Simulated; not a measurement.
Spin states of AlH3(NMe3), started from a rough parent molecule geometry. Each multiplicity (1, 3) was relaxed separately from this start (or a copy with other small noise):

```xyz
17

Al     0.8812     1.2373     1.1198
H      2.3810     0.8343     0.8387
H      0.3455     2.5571     0.5021
H      0.2298     0.7391     2.5290
C      0.3305     0.1526    -1.4466
N     -0.0787    -0.1146    -0.1304
C     -1.5150     0.0954     0.0294
C      0.2882    -1.4244     0.3611
H     -0.1066    -0.5166    -2.1497
H      1.4444     0.1035    -1.4953
H      0.0865     1.1828    -1.7264
H     -1.7810    -0.1065     1.0764
H     -2.0634    -0.5724    -0.6094
H     -1.7320     1.0920    -0.1917
H     -0.1683    -2.1829    -0.2774
H      1.3795    -1.4971     0.2518
H      0.0784    -1.5799     1.3185
```

Charge 0. Energies are electronic, without zero-point terms. Runs at multiplicity 5 are not shown (unconverged, doubtful or too high), so this orders the listed states alone. The multiplicity alone is fixed; the spatial state is the one that the search reached.

Results with PBE0/def2-TZVP (unrestricted):

| state | ΔE (kcal/mol) | <S²> | point group | bonding | Hessian |
|---|---|---|---|---|---|
| singlet | 0.0 | 0.00 | C3v | same bonds, four-coordinate with largest angles of 117° and 117° | minimum |
| triplet | 71.3 | 2.00 | C1 | complex of C3H10AlN + H2 (closest contact H···H 2.8 Å) | minimum of the loosely bound pieces |

- singlet: distances Al1–H2 1.606 Å, Al1–H3 1.606 Å, Al1–H4 1.606 Å, Al1–N6 2.058 Å; angles at Al1 100, 100, 100, 117, 117, 117°.
- triplet: distances Al1–H2 1.603 Å, Al1–N6 2.079 Å; angles at Al1 103°.

triplet: Which piece holds the spin is not read from the run.
triplet: Distances between the pieces and their soft modes are only loosely converged.
